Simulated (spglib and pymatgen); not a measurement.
Space group Pm-3m (No. 221); a = b = c = 3.676 Å, α = β = γ = 90.00°

| atom | site | symmetry | x | y | z |
|---|---|---|---|---|---|
| Ho | 1b | m-3m | 0.5000 | 0.5000 | 0.5000 |
| Hg | 1a | m-3m | 0.0000 | 0.0000 | 0.0000 |

All Ho atoms are moved by 0.15 Å along [010], the rest is kept.

Q: Which space group has the crystal after this change?

A: Tetragonal, point group 4mm (order 8, from 48), Pearson symbol tP2. (No energy is implied.) Sites in one of the equivalent settings:

Space group P4mm (No. 99); a = 3.676 Å, b = 3.676 Å, c = 3.676 Å, α = 90.00°, β = 90.00°, γ = 90.00°

```json
[
 {"atom": "Ho", "site": "1b", "symmetry": "4mm", "x": "0.5000", "y": "0.5000", "z": "0.5408"},
 {"atom": "Hg", "site": "1a", "symmetry": "4mm", "x": "0.0000", "y": "0.0000", "z": "0.0000"}
]
```

Coordinates from mp-1092 of the Materials Project (computed, not measured). Worked out with spglib and pymatgen to 0.01 Å.
